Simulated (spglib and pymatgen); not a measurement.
# Cs3SbSe3: a form to analyse

The cell below is in an arbitrary setting: basis, origin, orientation and order of atoms are not standard.

```cif
data_Cs12Sb4Se12
_chemical_formula_sum 'Cs12 Sb4 Se12'
_space_group_name_H-M_alt 'P 1'
_space_group_IT_number 1
_cell_length_a 10.73780
_cell_length_b 10.73780
_cell_length_c 18.59841
_cell_angle_alpha 54.736
_cell_angle_beta 54.736
_cell_angle_gamma 90.000
loop_
_space_group_symop_operation_xyz
  'x, y, z'
loop_
_atom_site_label
_atom_site_type_symbol
_atom_site_fract_x
_atom_site_fract_y
_atom_site_fract_z
_atom_site_occupancy
Cs1 Cs 0.80309 0.71998 0.92332 1
Cs2 Cs 0.45239 0.21998 0.03386 1
Cs3 Cs 0.80309 0.71998 0.18316 1
Cs4 Cs 0.93271 0.21998 0.29370 1
Cs5 Cs 0.30309 0.34960 0.79370 1
Cs6 Cs 0.17347 0.59036 0.42332 1
Cs7 Cs 0.92527 0.21998 0.79742 1
Cs8 Cs 0.30309 0.86928 0.53386 1
Cs9 Cs 0.30309 0.34216 0.29742 1
Cs10 Cs 0.18091 0.59780 0.91960 1
Cs11 Cs 0.80309 0.71998 0.41960 1
Cs12 Cs 0.65379 0.07068 0.68316 1
Sb1 Sb 0.75179 0.16868 0.13416 1
Sb2 Sb 0.30309 0.77128 0.08286 1
Sb3 Sb 0.80309 0.71998 0.63416 1
Sb4 Sb 0.35439 0.21998 0.58286 1
Se1 Se 0.71392 0.42110 0.70433 1
Se2 Se 0.39226 0.61274 0.01269 1
Se3 Se 0.10197 0.92969 0.40545 1
Se4 Se 0.40556 0.51886 0.51269 1
Se5 Se 0.99950 0.11751 0.11516 1
Se6 Se 0.51280 0.82245 0.10186 1
Se7 Se 0.59338 0.80915 0.61516 1
Se8 Se 0.00421 0.52357 0.31157 1
Se9 Se 0.10668 0.13081 0.60186 1
Se10 Se 0.19585 0.01027 0.81157 1
Se11 Se 0.91033 0.41639 0.90545 1
Se12 Se 0.70062 0.32722 0.20433 1
```

Question: Reduce this cell to its standard setting and name the space group.

Answer: Cubic, point group 23, Pearson symbol cP28; the primitive cell holds 28 atoms. Sites, in one of the equivalent choices of origin:

Space group P2₁3 (No. 198); a = b = c = 10.7378 Å, α = β = γ = 90.00°

| atom | site | symmetry | x | y | z |
|---|---|---|---|---|---|
| Cs | 4a | .3. | 0.3148 | 0.3148 | 0.3148 |
| Cs | 4a | .3. | 0.5746 | 0.5746 | 0.5746 |
| Cs | 4a | .3. | 0.8111 | 0.8111 | 0.8111 |
| Sb | 4a | .3. | 0.0256 | 0.0256 | 0.0256 |
| Se | 12b | 1 | 0.0066 | 0.7969 | 0.0958 |

Coordinates from mp-1192816 of the Materials Project (computed, not measured). By spglib and pymatgen, symprec 0.01 Å.
